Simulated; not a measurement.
# Random alloy of the MnP-type NiSi-NiGe line, x = 0.625 (64 atoms): relaxation and levels of theory

After relaxation, how do forces and pressure change with k-mesh and functional?

Calculated with an electronic-structure code: Kohn-Sham DFT, PBE, PAW (set soft_2), plane waves; cutoff 420 eV, k-mesh 2×3×2, fermi-dirac smearing of 0.1 eV.

**The cell**

The cell holds 64 atoms: 32 Ni, 12 Si and 20 Ge. Cell: a = 10.668 Å, b = 6.838 Å, c = 11.535 Å, α = 90.0°, β = 90.0°, γ = 90.0°. It derives from SiNi (MnP-type NiSi-NiGe) and NiGe, repeated 2×2×2. MnP-type NiSi-NiGe: 64 atoms, 20 of 32 Si sites given to Ge at random, cell and internal coordinates interpolated linearly between the end members (Vegard's rule); not relaxed, displaced by a Gaussian of 0.02 Å. Lattice constants are starting values near those of PBE.

Cell and atoms were relaxed with PBE. The walk converged after 5 steps by the program's count, with a largest force component of 0.00911 eV/Å; it began at an r.m.s. force component of 0.35 eV/Å. The edges went from 10.668, 6.838, 11.535 to 10.760, 6.728, 11.638 Å, and the volume from 13.146 to 13.164 Å³ an atom (+0.1 %).

The input of the reference single point:

```yaml
crystal:
  lattice:
    - [10.7598, 0.0018, -0.00122]
    - [0.00115, 6.72793, -0.00165]
    - [-0.00132, -0.00278, 11.63819]
  atoms:
    - { symbol: Ni, position: [0.00416, 0.10842, 0.09946] }
    - { symbol: Ni, position: [0.23698, 0.37533, 0.34263] }
    - { symbol: Ni, position: [0.50083, 0.36449, 0.40309] }
    - { symbol: Ni, position: [0.24447, 0.1187, 0.15767] }
    [... 58 atom lines left out ...]
    - { symbol: Si, position: [0.91021, 0.87677, 0.70912] }
    - { symbol: Ge, position: [0.84424, 0.62911, 0.95978] }
kpoints:
  mp_grid: { grid: [2, 3, 2] }
hamiltonian:
  xc: pbe
scf:
  occupations: { method: fermi_dirac, width: 0.1 }
output:
  forces: true
  stress: true
  populations: true
  dos:
    method: { smearing: { sigma: 0.08 } }
    de: 0.05
    projected: { site_lists: { Ge: [Ge], Ni: [Ni], Si: [Si] } }
  eigenvalues: true
  write_density: true
  write_potential: true
  volumetric_format: npy
```

**Levels of theory**

Single points at the relaxed geometry:

| functional | k-mesh | pressure (GPa) | r.m.s. force component (eV/Å) | SCF cycles | time |
| --- | --- | --- | --- | --- | --- |
| PBE | 2×3×2 | 0.01 | 0.003 | 9 | 4.8 s |
| PBE | 3×4×3 | 0.10 | 0.009 | 9 | 8.9 s |
| r2SCAN | 2×3×2 | -4.93 | 0.055 | 21 | 8.8 s |
| PBEsol | 2×3×2 | -6.37 | 0.028 | 10 | 5.1 s |

Cutoffs: 420 eV for PBE and PBEsol; 500 eV for r2SCAN.

**Findings**

Every run has partly filled levels at the Fermi energy. Against the reference the pressure changes with r2SCAN by -4.9 GPa and PBEsol by -6.4 GPa; a negative change means a smaller volume than PBE would take. The denser mesh moves the energy by +5.0 meV/atom and the pressure by +0.09 GPa.

Limits: All single points share the geometry relaxed with PBE. One random arrangement of the atoms on their sites. The main run has no spin polarisation, so moments on Ni can't form in it, and no Hubbard term.

Wall times in the study that this comes from, which may hold more runs than are used here (Si3Ni8Ge5, 64 atoms), all on 1 × NVIDIA H100 80GB HBM3 with 11 threads of AMD EPYC 7R13 (Zen 3), shared host:

| run | level | k-mesh | cutoff | wall time |
| --- | --- | --- | --- | --- |
| SCF | PBE | 2×3×2 | 420 eV | 4.8 s |
| cell relaxation | PBE | 2×3×2 | 420 eV | 14 s |
| SCF and DOS | PBE | 2×3×2 | 420 eV | 4.8 s |
| SCF and DOS | PBE | 3×4×3 | 420 eV | 8.9 s |
| SCF and DOS | r2SCAN | 2×3×2 | 500 eV | 8.8 s |
| SCF and DOS | PBEsol | 2×3×2 | 420 eV | 5.1 s |

[Logs are printed without paths, hosts, clocks, repeated set-up lines and the standing remarks that a program may print on its own settings, such as how far it seeks lower states.]

[Hosts, paths, dates, database ids (printed as entryN), source tags and the programs' standing remarks are cut or masked in the printed files.]
